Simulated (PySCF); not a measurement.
Gas-phase reaction: 5 HSiNH₂ ⇌ 3 H₃SiNH₂ + N₂ + 2 Si

Method: PySCF energies plus ideal-gas RRHO corrections (1 bar). † marks an energy on the PBE0/def2-TZVP geometry and frequencies; other levels use their own. 6-31G* has spherical d functions here. Open shells (unrestricted): Si (multiplicity 3, electronic degeneracy 9); the rest are closed-shell singlets. Spin-orbit splitting is ignored; it lowers the true energy and changes the entropy of Si. B3LYP is the form with VWN-RPA correlation. HSiNH₂, H₃SiNH₂: computed as isolated molecules; such fragments, hydroxides, amides, oligomers or adducts are transient or little studied in the gas. The harmonic model lacks anharmonicity and excited electronic states, which grow with temperature; levels with a mode under 35 cm⁻¹ are left out. Internal rotation in HSiNH₂, H₃SiNH₂ is treated as a harmonic vibration of one conformer, which makes the entropy rough.

ΔH° and ΔS° at 298 K: B3LYP/6-31G* 211 kJ, 89 J/K; B3LYP/def2-TZVP† 223 kJ, 95 J/K; BLYP/def2-TZVP† 249 kJ, 95 J/K.

Problem. With the heat capacities included, give log10 K (1 bar) at 500, 800, 1000, 1200, 2500 K from B3LYP/6-31G*, B3LYP/def2-TZVP†, BLYP/def2-TZVP†.

Solution. 
```csv
T (K),B3LYP/6-31G*,B3LYP/def2-TZVP†,BLYP/def2-TZVP†
500,-17.3,-18.3,-21.0
800,-8.8,-9.3,-11.0
1000,-5.9,-6.2,-7.6
1200,-4.0,-4.2,-5.3
2500,1.4,1.5,0.9
```
